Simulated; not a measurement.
# SrHgGeSe4 (Ama2): excitons and absorption by GW and BSE

How strongly are electron and hole bound in SrHgGeSe4 (Ama2), and what does that do to ε₂?

Calculated with an electronic-structure code; G0W0 and the Bethe-Salpeter equation on PBE, plane waves, PAW.

### Step 1. Starting point

It takes space group Ama2 (No. 40, orthorhombic). Conventional cell: a = 10.838 Å, b = 10.746 Å, c = 6.638 Å, α = 90.00°, β = 90.00°, γ = 90.00°. Nearest to Sr lie 8 Se at 3.15 to 3.28 Å. Ge has 4 Se at 2.35 to 2.42 Å nearest. Nearest to Hg lie 4 Se at 2.57 to 2.83 Å. Se has 1 Ge at 2.39 Å and 1 Hg at 2.74 Å and 2 Sr at 3.28 Å nearest. Nearest to Se lie 1 Ge at 2.42 Å and 1 Hg at 2.57 Å and 2 Sr at 3.15 Å. Nearest to Se lie 1 Ge at 2.35 Å and 1 Hg at 2.83 Å and 2 Sr at 3.18 Å. Farther neighbours and most contacts between anions are not listed.

Geometry: measured cell, ions relaxed with PBE. The runs that relaxed it are not among those shown. Spin-orbit coupling is left out unless a step names it.

### Step 2. G0W0 for the gap opening

G0W0 replaces the xc potential by the self-energy, built once from these orbitals. Only a window of levels is corrected, while the sums run over the empty bands that the input names. This step takes PAW set soft_1 files.

This step: G0W0 on PBE, plane waves, PAW; PAW set soft_1.

input.yaml

```yaml
crystal:
  lattice:
    - [10.8375, 0.0, 0.0]
    - [0.0, 5.3728, 3.31885]
    - [0.0, -5.3728, 3.31885]
  atoms:
    - { symbol: Sr, position: [0.0, 0.2560433466, 0.2560433466] }
    - { symbol: Sr, position: [0.5, 0.2560433466, 0.2560433466] }
    - { symbol: Ge, position: [0.25, 0.9567885199, 0.5195787844] }
    - { symbol: Ge, position: [0.75, 0.5195787844, 0.9567885199] }
    - { symbol: Hg, position: [0.25, 0.5280692319, 0.8556187453] }
    - { symbol: Hg, position: [0.75, 0.8556187453, 0.5280692319] }
    - { symbol: Se, position: [0.0730524407, 0.1828143308, 0.7237791204] }
    - { symbol: Se, position: [0.9269475593, 0.7237791204, 0.1828143308] }
    - { symbol: Se, position: [0.4269475593, 0.1828143308, 0.7237791204] }
    - { symbol: Se, position: [0.5730524407, 0.7237791204, 0.1828143308] }
    - { symbol: Se, position: [0.25, 0.9728837483, 0.1441951116] }
    - { symbol: Se, position: [0.75, 0.1441951116, 0.9728837483] }
    - { symbol: Se, position: [0.25, 0.5501429265, 0.4178893364] }
    - { symbol: Se, position: [0.75, 0.4178893364, 0.5501429265] }
kpoints:
  mp_grid: { grid: [2, 2, 2] }
hamiltonian:
  xc: pbe
  pseudopotentials: { kind: paw, paw: { folder: soft_1 } }
scf:
  occupations: { method: fixed }
gw:
  n_empty_bands: 877
  ecut_chi: 100.0
  qp_bands: [v4, c4]
  qp_kpoints: band_edges
  screening: { model: contour_deformation }
```

The run is started by

```sh
> dft run input.yaml --threads 2 --pin off --max-ram 92160MiB --backend cuda --events-out ev --progress --plain --runs-dir out --devices 1 --max-vram 13GiB
```

Numbers of over 12 decimals in the logs are rounded to 6 here.

The log of the run:

```text
GPUs: using 1 of 1 available (devices: 1).
Engine: dft, x86_64-unknown-linux-gnu
Pseudopotentials: kind: paw
Pseudopotential: Sr, paw, valence charge 10, recommended cutoff 420 eV (normal), soft_1/Sr.paw
Pseudopotential: Ge, paw, valence charge 14, recommended cutoff 420 eV (normal), soft_1/Ge.paw
Pseudopotential: Hg, paw, valence charge 20, recommended cutoff 420 eV (normal), soft_1/Hg.paw
Pseudopotential: Se, paw, valence charge 16, recommended cutoff 420 eV (normal), soft_1/Se.paw
Functional definition: PBE
  parameter kappa = 0.804
  parameter beta = 0.066725
  exchange = pbe_x(kappa = kappa, mu = beta*pi^2/3)
  correlation = pbe_c(beta = beta)
device memory: the entry about to start is reckoned to put 3.9 GiB on a device that reports 43.9 GiB free (of which the cap on the GPU budget leaves the run 13.0 GiB)
GPU FFT provider: cuFFT
GPU libraries: cuBLAS 13.8.2, cuFFT 12.4.0, cuSOLVER 12.3.4
Crystal: 14 atoms, lattice volume = 386.498 Å³
Basis set: ecut = 420 eV, 7535 PW (Γ)
Bands: 130, of which v1, the nominal top of the filled ones, is band 108 counted from 1 (107 counted from 0)
Symmetry: 4 space group operations
Space group: Ama2 (ITA 40), of the structure as read, at distance tolerance 7.3e-5 Å
k-points: 6 of 8
Non-local potential: Sr, projectors of the file, l = 0: 3, l = 1: 2, l = 2: 2
Non-local potential: Ge, projectors of the file, l = 0: 2, l = 1: 2, l = 2: 3, l = 3: 1
Non-local potential: Hg, projectors of the file, l = 0: 3, l = 1: 2, l = 2: 2, l = 3: 1
Non-local potential: Se, projectors of the file, l = 0: 2, l = 1: 2, l = 2: 3, l = 3: 1
[...]
k-point 5: bands = [... 104 lower, 6.5325, 6.5325, 7.1821, 7.1821, 9.0400, 9.0400, 10.0635, 10.0635, ... 18 higher]
--- G₀W₀: contour deformation, 7 samples at zero and on the imaginary axis and 1 off it, 8 q-points, 877 empty bands' worth ---
  eigenvalues of the whole cell's RPA ε∞ on this k-mesh (on a slab, of 1 + 4πα/V) = 6.6702, 7.5376, 10.4379; static W/v taken at q = 0 is 0.111175
  bands read: the sum over 985 bands ends inside a degenerate multiplet in 2 slots, whose members it reads at an even weight; the widest, k=3: bands 985 to 986 (counted from 1) at 1/2 each
  gw.qp_kpoints: band_edges: 6 of 6 stored k-points solved, in 1 pass; an edge of the gap read off the rows below is read off those points alone
    ik  band        ε_KS         Σx   Σc(E_QP)       V_xc       Z   E_QP_lin       E_QP  E_QP is
     0   105      6.7880   -17.9458     2.0070   -15.3622  0.7399     6.2021     6.2114  root
     0   106      6.8119   -17.8867     1.8866   -15.4628  0.7380     6.2666     6.2747  root
     0   107      6.8815   -17.9964     1.8522   -15.6095  0.7422     6.3393     6.3468  root
     0   108      6.9276   -18.1989     1.8839   -15.7408  0.7460     6.3455     6.3535  root
     0   109      8.7138   -10.9576    -3.3811   -14.6569  0.7711     9.0337     9.0320  root
     0   110      9.2301   -10.8650    -3.4942   -14.7346  0.7590     9.6085     9.6054  root
     0   111      9.6663   -11.4776    -3.6911   -15.5435  0.7533    10.0428    10.0412  root
     0   112     10.1852   -11.2708    -3.9299   -15.6216  0.7331    10.6122    10.6061  root
[...]
5   109      9.0400   -10.7787    -3.4214   -14.5211  0.7575     9.3635     9.3610  root
     5   110      9.0400   -10.7787    -3.4214   -14.5211  0.7575     9.3635     9.3610  root
     5   111     10.0635   -10.4477    -3.7964   -14.5975  0.7569    10.4204    10.4169  root
     5   112     10.0635   -10.4477    -3.7964   -14.5975  0.7569    10.4204    10.4169  root
[key lines of the parts left out:]
SCF converged after 11 iterations
Free energy (F): -87073.106208 eV
Fermi energy:    7.327226 eV
```

Wall time 34 s (1 × NVIDIA H100 80GB HBM3 (shared by 6 runs) with 2 threads of AMD EPYC 7R13 (Zen 3), shared host); peak memory 3 GiB; 53 s of CPU time.

The column dr2 measures how far the density is from self-consistency, as an energy; F and HF (Harris–Foulkes) agree once it is small.

This step gave:

| Item | Value |
| --- | --- |
| bands summed | 985 |
| RPA ε∞ on this mesh (eigenvalues) | 6.670, 7.538, 10.44 |
| plane waves in the screening matrix | 889 |
| q-points in the mesh | 8 |
| G0W0 gap on the mesh | 1.915 eV |
| k of the valence top | 0, -0.5, -0.5 |
| k of the conduction bottom | 0, -0.5, -0.5 |
| starting gap on the mesh | 1.121 eV |
| Z at the valence top | 0.7404 |
| Z at the conduction bottom | 0.7681 |
| least direct G0W0 gap on the computed points | 1.915 eV |

The gap on the mesh goes from 1.12 eV to 1.92 eV, a correction of +0.79 eV. Between the two edge states, bare exchange in place of the xc potential would open the gap by 5.99 eV, and correlation takes back 5.20 eV.

The least gap on the mesh changes by +0.794 eV; this is taken as a rigid shift (scissors) of the empty bands in the next step.

### Step 3. Excitons and spectrum

Optical absorption needs the electron-hole interaction, solved here in a basis of vertical transitions on the mesh. The screening is rebuilt for this mesh, statically, with 627 empty bands and 150 eV, which need not match the G0W0 run that gave the shift.

This step: Bethe-Salpeter equation with static RPA screening on PBE, plane waves, PAW; PAW set soft_1.

input.yaml: that of step 2 with these lines changed.

```diff
@@ -21,3 +21,3 @@
 kpoints:
-  mp_grid: { grid: [2, 2, 2] }
+  mp_grid: { grid: [2, 4, 4] }
 hamiltonian:
@@ -28,6 +28,14 @@
 gw:
-  n_empty_bands: 877
-  ecut_chi: 100.0
-  qp_bands: [v4, c4]
-  qp_kpoints: band_edges
-  screening: { model: contour_deformation }
+  n_empty_bands: 627
+  ecut_chi: 150
+  qp_bands: [v1, c1]
+  qp_kpoints: []
+  bse:
+    transition_bands: [v22, c8]
+    qp_source: scissors
+    spin: both
+    broadening: 0.15
+    e_max: 8
+    de: 0.05
+    n_excitons: 12
+    scissors: 0.794
```

The log of the run:

```text
GPUs: using 1 of 1 available (devices: 1).
[...]
GPU FFT provider: cuFFT
GPU libraries: cuBLAS 13.8.2, cuFFT 12.4.0, cuSOLVER 12.3.4
Crystal: 14 atoms, lattice volume = 386.498 Å³
Basis set: ecut = 420 eV, 7535 PW (Γ)
Bands: 130, of which v1, the nominal top of the filled ones, is band 108 counted from 1 (107 counted from 0)
[... 1 set-up line left out ...]
[...]
k-points: 14 of 32 (time reversal used)
[...]
GPU buffer pool allocated for 151875 grid points (all kernels)
[...]
SCF iter   1: F=—  HF=-87077.251737 eV  |F-HF|=—  |Δ(HF+E_count)|=         —  Δρ=4.06e-2  dr2=1.17e1  ethr=3.10e-3  ⟨swp⟩=6.4  Hψ=5903  notcnv=0  defer=268
[...]
SCF iter  12: F=-87073.125933 eV  HF=-87073.125933 eV  |F-HF|=1.27e-8  |Δ(HF+E_count)|=   7.68e-9  Δρ=1.33e-6  dr2=8.60e-9  ethr=3.34e-11  ⟨swp⟩=3.1  Hψ=4797  notcnv=0
SCF 1 converged in 12 iterations: F = -87073.125933 eV  dr2 = 8.60e-9
[...]
NSCF: frozen V_eff on 14 k-points
[...]
G₀W₀ screening: q 1/14
[... further progress lines ...]
BSE kernel: spin channel 1/2
BSE solve: spin channel 1/2
BSE kernel: spin channel 2/2
BSE solve: spin channel 2/2
[...]
SCF converged after 12 iterations
Free energy (F): -87073.125933 eV
[...]
Internal energy: -87073.125933 eV  (E = F + TS)
E sigma→0 (E₀):  -87073.125933 eV
Fermi energy:    7.345571 eV
[...]
--- Band table (eV; the first three rows and the last of 14) ---
  k-point 0: bands = [... 104 lower, 6.7826, 6.8014, 6.8800, 6.9265, 8.7161, 9.2278, 9.6713, 10.1798, ... 18 higher]
  k-point 1: bands = [... 104 lower, 6.4175, 6.6322, 6.7617, 6.9232, 8.6039, 9.3892, 9.7505, 10.2206, ... 18 higher]
  k-point 2: bands = [... 104 lower, 6.3774, 6.6323, 6.6963, 6.7484, 8.7042, 9.3255, 9.4417, 10.0280, ... 18 higher]
  k-point 13: bands = [... 104 lower, 6.5275, 6.5275, 7.1981, 7.1981, 9.0328, 9.0328, 10.0680, 10.0680, ... 18 higher]
--- G₀W₀: static screening alone, 32 q-points, 627 empty bands' worth ---
[...]
no quasiparticle row is asked (gw.qp_kpoints: []): no self-energy is formed
--- BSE, the full Hamiltonian: transition bands 87..116 (1-based), QP source scissors Δ = 0.7940 eV, η = 0.1500 eV ---
  direct gap over the transition bands E_g = 1.8938 eV
  independent-particle ε₂ (isotropic): the first peak in photon energy that reaches 0.5 of the largest value on the photon grid stands at 3.3500 eV
  singlet: D = 5632 transitions (at most N_k N_v N_c = 32·22·8), matrices of 126.97 MB by symmetry, their asymmetry as assembled 1.90e-17
    solver: dense (5632 poles)
    ε₂ (isotropic): the first peak in photon energy that reaches 0.5 of the largest value on the photon grid stands at 3.1000 eV
    lowest excitons Ω (binding E_g − Ω): Ω1 = 1.6984 eV (0.1954 eV) Ω2 = 1.9189 eV (-0.0251 eV) Ω3 = 2.1300 eV (-0.2361 eV)
  triplet (exchange-off; dark — its exciton energies are the physical product): D = 5632 transitions (at most N_k N_v N_c = 32·22·8), matrices of 126.97 MB by symmetry, their asymmetry as assembled 1.91e-17
    solver: dense (5632 poles)
[...]
```

Elapsed: 2.5 min, on 1 × NVIDIA H100 80GB HBM3 (shared by 6 runs) with 2 threads; peak memory 5.7 GiB; 4.3 min of CPU time.

Numbers from this step:

* RPA ε∞ on this mesh (eigenvalues): 6.265, 7.173, 9.531
* lowest singlet exciton: 1.698 eV
* binding of the lowest state below the direct gap: 0.1954 eV
* first strong exciton (over a fiftieth of the strongest listed): 1.698 eV
* direct gap of the transition levels: 1.894 eV
* transitions in the window: 5632
* lowest triplet exciton: 1.678 eV
* triplet binding: 0.2155 eV

The binding is 0.82 times the screened Coulomb term of one mesh cell (0.24 eV), so it is not shown settled. The estimate is rough where screening is anisotropic.

The lowest singlet stands at 1.698 eV, 0.195 eV under the least direct gap on its mesh.

Singlet. Exciton lines, with heights relative to the strongest:

| position (eV) | label | weight, relative |
| --- | --- | --- |
| 1.698 | binding 0.195 eV | 2.2 |
| 1.919 | 0.025 eV above the gap | 60 |
| 2.130 | 0.236 eV above the gap | 0.1 |
| 2.190 | 0.296 eV above the gap | 0.0 |
| 2.213 | 0.319 eV above the gap | 100 |
| 2.255 | 0.361 eV above the gap | 87 |
| 2.272 | 0.378 eV above the gap | 0.0 |
| 2.293 | 0.399 eV above the gap | 0.0 |
| 2.348 | 0.454 eV above the gap | 10 |
| 2.352 | 0.458 eV above the gap | 0.0 |
| 2.362 | 0.469 eV above the gap | 0.0 |
| 2.367 | 0.473 eV above the gap | 0.0 |

Labels count from the least direct gap. A state built on deeper or higher bands can be bound though it lies near or above that gap.

The ε₂ has structure finer than the step of the table below, so its rows give means over 0.5 eV, whole bins alone (the curve runs from 0 to 8 eV). Peaks (eV: height): BSE xx 2.40: 3.05, 3.55: 4.52, 5.05: 6.07; BSE yy 3.25: 8.02, 4.95: 5.73; BSE zz 3.10: 18.7; no interaction, no local fields xx 2.60: 3.60, 4.05: 6.76, 5.35: 7.02; no interaction, no local fields yy 4.10: 8.30, 5.20: 6.53.

Lorentzian half-width 0.15 eV; transition window only. Limits: finite bands, cutoff and mesh; no spin-orbit coupling; exciton not shown settled in the k mesh. ε₂ against photon energy; means over each step:

| photon energy (eV) | BSE xx | BSE yy | BSE zz | no interaction, no local fields xx | no interaction, no local fields yy | no interaction, no local fields zz |
| --- | --- | --- | --- | --- | --- | --- |
| 0.5 | 0.0380 | 0.0520 | 0.0934 | 0.0379 | 0.0383 | 0.0650 |
| 1.0 | 0.0946 | 0.124 | 0.224 | 0.0890 | 0.0872 | 0.150 |
| 1.5 | 0.251 | 0.269 | 0.492 | 0.189 | 0.169 | 0.295 |
| 2.0 | 1.17 | 0.768 | 1.60 | 0.608 | 0.369 | 0.682 |
| 2.5 | 2.55 | 4.55 | 7.42 | 2.69 | 1.65 | 3.36 |
| 3.0 | 2.93 | 6.94 | 15.0 | 3.19 | 4.55 | 7.57 |
| 3.5 | 4.13 | 7.15 | 12.8 | 5.46 | 6.98 | 13.5 |
| 4.0 | 3.61 | 4.97 | 9.27 | 6.42 | 7.83 | 11.9 |
| 4.5 | 3.68 | 4.71 | 6.44 | 4.18 | 5.33 | 9.43 |
| 5.0 | 5.50 | 5.40 | 5.98 | 5.43 | 6.06 | 7.56 |
| 5.5 | 4.41 | 4.62 | 4.77 | 6.29 | 5.81 | 7.51 |
| 6.0 | 3.60 | 3.19 | 3.36 | 4.83 | 5.11 | 6.08 |
| 6.5 | 2.96 | 2.26 | 2.14 | 3.48 | 3.70 | 3.80 |
| 7.0 | 2.49 | 1.19 | 1.37 | 2.05 | 2.23 | 2.19 |
| 7.5 | 1.79 | 1.32 | 1.15 | 1.55 | 1.41 | 1.45 |

Lorentzian half-width 0.15 eV; transition window only. The ε₁ by photon energy:

| photon energy (eV) | BSE xx | BSE yy | BSE zz | no interaction, no local fields xx | no interaction, no local fields yy | no interaction, no local fields zz |
| --- | --- | --- | --- | --- | --- | --- |
| 0.0 | 4.08 | 5.05 | 7.51 | 4.58 | 4.91 | 7.03 |
| 0.5 | 4.14 | 5.13 | 7.66 | 4.64 | 4.98 | 7.13 |
| 1.0 | 4.34 | 5.41 | 8.16 | 4.83 | 5.18 | 7.47 |
| 1.5 | 4.81 | 6.00 | 9.23 | 5.25 | 5.58 | 8.16 |
| 2.0 | 5.64 | 7.30 | 11.7 | 6.17 | 6.35 | 9.55 |
| 2.5 | 4.27 | 9.48 | 12.6 | 7.01 | 8.21 | 12.8 |
| 3.0 | 5.38 | 6.28 | 11.6 | 6.18 | 7.25 | 12.6 |
| 3.5 | 4.08 | 2.12 | 0.694 | 5.43 | 6.61 | 6.65 |
| 4.0 | 2.28 | 0.603 | -1.75 | 2.95 | 3.17 | 1.53 |
| 4.5 | 3.25 | 1.91 | -1.99 | 2.14 | 1.15 | -0.995 |
| 5.0 | 2.12 | 0.124 | -1.97 | 2.82 | 1.60 | -0.862 |
| 5.5 | 0.202 | -0.833 | -2.89 | -0.412 | -0.347 | -2.29 |
| 6.0 | -0.742 | -1.52 | -3.04 | -1.64 | -1.85 | -3.71 |
| 6.5 | -0.766 | -1.94 | -2.87 | -1.81 | -2.13 | -3.91 |
| 7.0 | -1.13 | -1.25 | -2.10 | -1.77 | -2.60 | -3.34 |
| 7.5 | -1.56 | -0.602 | -1.68 | -1.39 | -1.49 | -2.49 |
| 8.0 | -1.21 | -0.960 | -1.61 | -1.30 | -1.59 | -2.26 |

### Step 4. Summary of results

| Property | Result |
| --- | --- |
| direct gap of the transition levels | 1.894 eV |
| lowest singlet exciton | 1.698 eV (not shown settled in the k mesh) |
| binding of the lowest state below the direct gap | 0.195 eV (not shown settled in the k mesh) |
| first strong exciton (over a fiftieth of the strongest listed) | 1.698 eV (not shown settled in the k mesh) |
| lowest triplet exciton | 1.678 eV (not shown settled in the k mesh) |
| BSE settings | 2×4×4 mesh, bands v22 to c8, scissors 0.794 eV, screening to 150 eV, broadening 0.15 eV |
| known limits | not at the basis limit; no spin-orbit coupling; coarse k mesh |

**Reading.** The lowest singlet lies at 1.698 eV, 0.195 eV below the direct gap of 1.894 eV and is weakly allowed. The lowest triplet lies 20 meV below the lowest singlet; electron-hole exchange lifts the singlet. Averaged over the axes and within the window, the tallest peak of ε₂ lies at 3.7 eV without the electron-hole interaction and at 3.1 eV with it (not always the same feature), and its height goes from 9.1 to 10.0; the share of the area under ε₂ that lies below the direct gap goes from 1 % (broadening alone) to 1 %. One cell of this mesh carries a screened Coulomb term of about 0.24 eV (Madelung constant of a cube times e² over ε∞ and the supercell's size, a rough estimate for this lattice), and the binding is 0.82 times that, so much of it may be the mesh's own, and it is not shown settled. A rigid shift treats all transitions alike. In the G0W0 table the openings from the upper filled bands to the empty bands at the same k run from +0.79 to +1.00 eV (median +0.91), where the shift is +0.79 eV, so peaks stand off by such differences. Screening is static and electronic alone, with no phonons, and the spectrum holds only transitions inside the band window. The 2×2×2 mesh is coarse for this cell (its supercell is 13 Å along the shortest edge). The RPA ε∞ on it, from the PBE start, is 6.67, 7.54 and 10.44; such meshes misread the long-range screening, most where the gap is narrow. The many-body steps are scalar-relativistic: spin-orbit coupling is not in them.

[Paths, hosts, dates, memory and timing lines, banners, echoed tables and standing remarks are left out of the program output.]

[Logs are printed without paths, hosts, clocks, repeated set-up lines and the standing remarks that a program may print on its own settings, such as how far it seeks lower states.]

[Runs of the session that timed out or met a known fault of the program may be left out.]

[Cells called generated may have been cut or substituted from an entry of the Crystallography Open Database or the Materials Project.]

[Hosts, paths, dates, database ids (printed as entryN), source tags and the programs' standing remarks are cut or masked in the printed files.]
